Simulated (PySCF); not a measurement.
A structure optimised at PBE-D3(BJ)/def2-SVP, used in a PySCF frequency run:

```
Si
O 1 1.6750
H 2 0.9735 1 115.05
H 1 1.4914 2 105.25 3 180.00
C 1 1.8402 4 110.62 2 -120.65
C 5 1.2291 4 149.43 1 -178.29
H 6 1.0826 4 158.64 1 -178.96
C 1 1.8402 4 110.62 2 120.65
C 8 1.2291 4 149.43 1 178.29
H 9 1.0826 4 158.64 1 178.96
```

Task: Write its SMILES, formula and point group.

Result: C#C[SiH](O)C#C, C₄H₄OSi, Cs

Task: What are its rotational constants (standard atomic weights)?

Result: 3.7979, 2.1182, 1.4812 GHz
